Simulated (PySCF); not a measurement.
Gas-phase reaction: 2 SiH4 → Si2H5 + 3 H

Method: PySCF energies plus ideal-gas RRHO corrections (1 bar). † marks an energy on the PBE0/def2-TZVP geometry and frequencies; other levels use their own. MP2 freezes the core. 6-31G* has spherical d functions here. Open shells (unrestricted): Si2H5 (multiplicity 2), H (multiplicity 2); the rest are closed-shell singlets. B3LYP is the form with VWN-RPA correlation. Si2H5: computed as isolated molecules; such fragments, hydroxides, amides, oligomers or adducts are transient or little studied in the gas. MP2 isn't extrapolated to the basis-set limit; its ΔH°(298 K) is 760.0 kJ in def2-SVP and 785.9 kJ in def2-TZVPP. The harmonic model lacks anharmonicity and excited electronic states, which grow with temperature; levels with a mode under 35 cm⁻¹ are left out. Internal rotation in Si2H5 is treated as a harmonic vibration of one conformer, which makes the entropy rough.

ΔH° and ΔS° at 298 K: B3LYP/6-31G* 820 kJ, 227 J/K; M06-2X/def2-TZVP† 803 kJ, 227 J/K; MP2/def2-SVP† 760 kJ, 227 J/K; PBE/def2-TZVP† 768 kJ, 227 J/K; PBE0/def2-TZVP 775 kJ, 227 J/K.

With the heat capacities included, give log10 K (1 bar) at 500, 800, 1000, 1800, 2500 K from B3LYP/6-31G*, M06-2X/def2-TZVP†, MP2/def2-SVP†, PBE/def2-TZVP†, PBE0/def2-TZVP.


```
T (K)  B3LYP/6-31G*  M06-2X/def2-TZVP†  MP2/def2-SVP†  PBE/def2-TZVP†  PBE0/def2-TZVP
-----  ------------  -----------------  -------------  --------------  --------------
500           -73.6              -71.8          -67.3           -68.1           -68.8
800           -40.8              -39.7          -36.9           -37.4           -37.9
1000          -29.8              -28.9          -26.7           -27.1           -27.5
1800          -10.0               -9.5           -8.3            -8.5            -8.7
2500           -3.0               -2.7           -1.8            -1.9            -2.1
```
